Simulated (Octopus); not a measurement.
An Octopus 16.4 ground-state input and what it produces.

```
CalculationMode = gs
UnitsOutput = eV_Angstrom
PseudopotentialSet = pseudodojo_lda
XCFunctional = lda_x + lda_c_pw
Radius = 4.5*angstrom
Spacing = 0.16*angstrom
MaximumIter = 120
%Coordinates
 "Al" | 0.0000*angstrom | 0.0000*angstrom | 1.2691*angstrom
 "Al" | 0.0000*angstrom | 0.0000*angstrom | -1.2691*angstrom
 "H" | 0.0000*angstrom | -1.2138*angstrom | 0.0000*angstrom
 "F" | 1.4426*angstrom | 0.0004*angstrom | 2.0306*angstrom
 "F" | -1.4426*angstrom | -0.0004*angstrom | 2.0306*angstrom
 "H" | 0.0000*angstrom | 1.2138*angstrom | 0.0000*angstrom
 "F" | 1.4426*angstrom | -0.0005*angstrom | -2.0306*angstrom
 "F" | -1.4426*angstrom | 0.0005*angstrom | -2.0306*angstrom
%
```

Standard output (machine lines, clocks, some sections and iterations left out):

```
Running octopus

Version                : 16.4
Configuration options  :  openmp mpi libxc_fxc libxc_kxc
Optional libraries     : libvdwxc metis scalapack

************************** Calculation Mode **************************
Input: [CalculationMode = gs]
**********************************************************************

Input: [SpinComponents = unpolarized]

******************************* Space ********************************
Octopus will run in 3 dimension(s).
Octopus will treat the system as periodic in 0 dimension(s).
**********************************************************************

Input: [AllElectronType = no]
Input: [PseudopotentialSet = pseudodojo_lda]
Reading Coordinates from Coordinates block

****************************** Species *******************************
  Species 'Al'
    type             : pseudopotential
    file             : 'Al.upf'
    file format      : UPF2
    valence charge   : 3.0
    atomic number    :  13
    form on file     : kleinman-bylander
    lmax             : 2
    llocal           : -1
    projectors per l : 2
    total projectors : 6
    application form : kleinman-bylander
    orbitals         :  4
    bound orbitals   :  4

  Species 'H'
    type             : pseudopotential
    file             : 'H.upf'
    file format      : UPF2
    valence charge   : 1.0
    atomic number    :   1
    form on file     : kleinman-bylander
    lmax             : 1
    llocal           : -1
    projectors per l : 2
    total projectors : 4
    application form : kleinman-bylander
    orbitals         :  1
    bound orbitals   :  1

  Species 'F'
    type             : pseudopotential
    file             : 'F.upf'
    file format      : UPF2
    valence charge   : 7.0
    atomic number    :   9
    form on file     : kleinman-bylander
    lmax             : 2
    llocal           : -1
    projectors per l : 2
    total projectors : 6
    application form : kleinman-bylander
    orbitals         :  4
    bound orbitals   :  4

**********************************************************************

Input: [CurvMethod = curv_affine]
Input: [DerivativesStencil = stencil_star]
Input: [SmearingFunction = semiconducting]
Input: [SymmetrizeDensity = no]

******************************* States *******************************
Total electronic charge  =       36.000
Number of states         =       18
States block-size        =        4
**********************************************************************

******************************** Grid ********************************
Simulation Box:
  Type = minimum
  Radius  [A] =   4.500
Main mesh:
  Spacing [A] = ( 0.160, 0.160, 0.160)    volume/point [A^3] =      0.00410
  # inner mesh =     232805
  # total mesh =     303805
  Grid Cutoff [eV] =  1468.867681    Grid Cutoff [Ry] =   107.959793
**********************************************************************

Input: [StatesPack = yes]
Input: [StatesOrthogonalization = cholesky_serial]

**************************** Theory Level ****************************
Input: [TheoryLevel = kohn_sham]

Exchange-correlation:
  Exchange
    Slater exchange (LDA)
    [1] P. A. M. Dirac.,  Math. Proc. Cambridge Philos. Soc. 26, 376 (1930)
    [2] F. Bloch.,  Z. Phys. 57, 545 (1929)
  Correlation
    Perdew & Wang (LDA)
    [1] J. P. Perdew and Y. Wang.,  Phys. Rev. B 45, 13244 (1992)

**********************************************************************

****************************** Hartree *******************************
Input: [DressedOrbitals = no]
The chosen Poisson solver is 'interpolating scaling functions'
**********************************************************************

Input: [FilterPotentials = filter_TS]
Info: Pseudopotential for Al
  Radii for localized parts:
    local part     =  1.0 A
    non-local part =  1.4 A
    orbitals       =  6.7 A

Info: Pseudopotential for H
  Radii for localized parts:
    local part     =  1.0 A
    non-local part =  0.8 A
    orbitals       =  4.6 A

Info: Pseudopotential for F
  Radii for localized parts:
    local part     =  1.2 A
    non-local part =  1.2 A
    orbitals       =  3.5 A

Input: [RelativisticCorrection = non_relativistic]
Input: [DFTULevel = dft_u_none]
Input: [MagneticConstrain = 0]

Info: Generating external potential
Input: [InteractionTiming = timing_exact]
Info: Could not find 'restart/gs' directory for restart.
Info: No restart information will be read.

**************************** Eigensolver *****************************
Input: [Eigensolver = cg]
Input: [Preconditioner = pre_filter]
Input: [PreconditionerFilterFactor = 0.5000]
Input: [SubspaceDiagonalization = standard]
**********************************************************************

Input: [MixField = potential] (what to mix during SCF cycles)
Input: [MixingScheme = broyden]
Info: Mixing uses    4 steps and restarts after   20 steps.
Input: [LCAOStart = lcao_states]
Input: [LCAOScaleFactor = 1.000]
Input: [LCAOMaximumOrbitalRadius = 10.58 A]
Info: Double-precision storage for     8 extra orbitals will be allocated.
Info: Unnormalized total charge =     35.996625
Info: Renormalized total charge =     36.000000
Info: Setting up Hamiltonian.
Info: Performing initial LCAO calculation with     26 orbitals.
Info: Getting Hamiltonian matrix elements.

Eigenvalues [eV]
 #st  Spin   Eigenvalue      Occupation
   1   --   -32.736701       2.000000
   2   --   -32.730358       2.000000
   3   --   -32.579647       2.000000
   4   --   -32.577354       2.000000
   5   --   -15.566610       2.000000
   6   --   -15.237821       2.000000
   7   --   -14.680450       2.000000
   8   --   -14.674030       2.000000
   9   --   -14.174717       2.000000
  10   --   -13.923028       2.000000
  11   --   -13.873546       2.000000
  12   --   -13.869977       2.000000
  13   --   -13.669498       2.000000
  14   --   -13.661139       2.000000
  15   --   -13.634356       2.000000
  16   --   -13.574094       2.000000
  17   --   -12.548829       2.000000
  18   --   -10.246044       2.000000
Info: Ground-state restart information will be written to 'restart/gs'.
Info: SCF using real wavefunctions.
Info: Starting SCF iteration.

*********************** SCF CYCLE ITER #    1 ************************
 etot  = -3.08032284E+03 abs_ev   =  8.04E+00 rel_ev   =  1.23E-02
 ediff =        1.13E+02 abs_dens =  5.74E+00 rel_dens =  1.59E-01
Matrix vector products: 113
Converged eigenvectors: 0

#  State  Eigenvalue [eV]  Occupation    Error
      1      -32.819518    2.000000   ( 3.2E-02)
      2      -32.812449    2.000000   ( 3.2E-02)
      3      -32.656323    2.000000   ( 2.7E-02)
      4      -32.653189    2.000000   ( 2.5E-02)
      5      -15.999150    2.000000   ( 7.1E-02)
      6      -15.477383    2.000000   ( 6.2E-02)
      7      -14.908072    2.000000   ( 4.1E-02)
      8      -14.876762    2.000000   ( 4.1E-02)

  [output of 1 eigenvalues skipped: maximum error = 4.2E-02]

     10      -14.086683    2.000000   ( 3.4E-02)
     11      -14.023667    2.000000   ( 3.2E-02)
     12      -13.988018    2.000000   ( 3.1E-02)
     13      -13.812804    2.000000   ( 3.0E-02)
     14      -13.799200    2.000000   ( 3.4E-02)
     15      -13.762797    2.000000   ( 3.2E-02)
     16      -13.685517    2.000000   ( 2.9E-02)
     17      -13.270921    2.000000   ( 7.3E-02)
     18      -10.910994    2.000000   ( 6.0E-02)

**********************************************************************

*********************** SCF CYCLE ITER #    2 ************************
 etot  = -2.92565665E+03 abs_ev   =  7.17E+01 rel_ev   =  1.23E-01
 ediff =        5.68E+00 abs_dens =  2.03E+00 rel_dens =  5.63E-02
Matrix vector products: 189
Converged eigenvectors: 0

#  State  Eigenvalue [eV]  Occupation    Error
      1      -30.447699    2.000000   ( 1.6E-02)
      2      -30.436774    2.000000   ( 1.4E-02)
      3      -30.243567    2.000000   ( 1.2E-02)
      4      -30.238611    2.000000   ( 1.2E-02)
      5      -15.127916    2.000000   ( 4.9E-02)
      6      -13.435480    2.000000   ( 2.1E-02)
      7      -12.753310    2.000000   ( 3.5E-02)
      8      -12.696663    2.000000   ( 1.7E-02)

  [output of 1 eigenvalues skipped: maximum error = 2.0E-02]

     10      -12.261604    2.000000   ( 3.2E-02)
     11      -11.857513    2.000000   ( 2.4E-02)
     12      -11.857305    2.000000   ( 2.1E-02)
     13      -11.586537    2.000000   ( 2.4E-02)
     14      -11.568453    2.000000   ( 1.6E-02)
     15      -11.564729    2.000000   ( 2.2E-02)
     16      -11.531833    2.000000   ( 2.3E-02)
     17      -11.405445    2.000000   ( 2.0E-02)
     18      -10.459889    2.000000   ( 1.2E-02)

**********************************************************************

*********************** SCF CYCLE ITER #    3 ************************
 etot  = -2.84449530E+03 abs_ev   =  3.50E+01 rel_ev   =  6.38E-02
 ediff =        2.98E+00 abs_dens =  9.57E-01 rel_dens =  2.66E-02
Matrix vector products: 183
Converged eigenvectors: 0

#  State  Eigenvalue [eV]  Occupation    Error
      1      -29.354451    2.000000   ( 4.0E-03)
      2      -29.342196    2.000000   ( 4.1E-03)
      3      -29.137961    2.000000   ( 4.2E-03)
      4      -29.132442    2.000000   ( 3.8E-03)
      5      -14.457488    2.000000   ( 8.2E-03)
      6      -12.488969    2.000000   ( 8.3E-03)
      7      -11.818109    2.000000   ( 5.6E-03)
      8      -11.681430    2.000000   ( 6.5E-03)

  [output of 1 eigenvalues skipped: maximum error = 7.2E-03]

     10      -11.463116    2.000000   ( 1.0E-02)
     11      -10.907223    2.000000   ( 8.7E-03)
     12      -10.873543    2.000000   ( 7.2E-03)
     13      -10.592132    2.000000   ( 6.3E-03)
     14      -10.585893    2.000000   ( 5.6E-03)
     15      -10.565474    2.000000   ( 5.6E-03)
     16      -10.526352    2.000000   ( 6.8E-03)
     17      -10.377919    2.000000   ( 4.9E-03)
     18       -9.683362    2.000000   ( 5.7E-03)

**********************************************************************

[...]

*********************** SCF CYCLE ITER #   17 ************************
 etot  = -2.84151859E+03 abs_ev   =  3.59E-04 rel_ev   =  6.63E-07
 ediff =        5.15E-05 abs_dens =  2.20E-05 rel_dens =  6.10E-07
Matrix vector products: 258
Converged eigenvectors: 0

#  State  Eigenvalue [eV]  Occupation    Error
      1      -29.180824    2.000000   ( 9.0E-07)
      2      -29.169520    2.000000   ( 1.1E-06)
      3      -28.972063    2.000000   ( 1.2E-06)
      4      -28.966786    2.000000   ( 6.1E-07)
      5      -13.890390    2.000000   ( 3.4E-07)
      6      -12.276751    2.000000   ( 5.5E-07)
      7      -11.542007    2.000000   ( 6.0E-07)
      8      -11.481966    2.000000   ( 9.3E-07)

  [output of 1 eigenvalues skipped: maximum error = 3.8E-07]

     10      -11.144139    2.000000   ( 6.6E-07)
     11      -10.741347    2.000000   ( 2.0E-07)
     12      -10.695617    2.000000   ( 4.4E-07)
     13      -10.435905    2.000000   ( 4.9E-07)
     14      -10.410684    2.000000   ( 5.0E-07)
     15      -10.355727    2.000000   ( 1.0E-06)
     16      -10.339642    2.000000   ( 8.2E-07)
     17      -10.216522    2.000000   ( 3.1E-07)
     18       -9.166543    2.000000   ( 8.6E-07)

**********************************************************************

*********************** SCF CYCLE ITER #   18 ************************
 etot  = -2.84151742E+03 abs_ev   =  4.00E-04 rel_ev   =  7.39E-07
 ediff =        4.32E-05 abs_dens =  1.75E-05 rel_dens =  4.87E-07
Matrix vector products: 182
Converged eigenvectors: 0

#  State  Eigenvalue [eV]  Occupation    Error
      1      -29.180809    2.000000   ( 7.8E-07)
      2      -29.169504    2.000000   ( 9.5E-07)
      3      -28.972047    2.000000   ( 9.5E-07)
      4      -28.966770    2.000000   ( 5.1E-07)
      5      -13.890397    2.000000   ( 5.4E-07)
      6      -12.276739    2.000000   ( 4.8E-07)
      7      -11.541998    2.000000   ( 4.2E-07)
      8      -11.481952    2.000000   ( 7.3E-07)

  [output of 1 eigenvalues skipped: maximum error = 3.5E-07]

     10      -11.144133    2.000000   ( 7.0E-07)
     11      -10.741334    2.000000   ( 1.9E-07)
     12      -10.695603    2.000000   ( 4.6E-07)
     13      -10.435890    2.000000   ( 4.7E-07)
     14      -10.410670    2.000000   ( 4.5E-07)
     15      -10.355713    2.000000   ( 7.5E-07)
     16      -10.339632    2.000000   ( 7.4E-07)
     17      -10.216507    2.000000   ( 2.9E-07)
     18       -9.166549    2.000000   ( 5.4E-07)

**********************************************************************

Info: SCF converged in   18 iterations

Info: Number of matrix-vector products:       3164

Octopus emitted 3 warnings.

** Warning:
**   Unknown XC functional for species 'F'

** Warning:
**   Unable to read wavefunctions. Starting from scratch!

** Warning:
**   Some of the states are not fully converged!
```
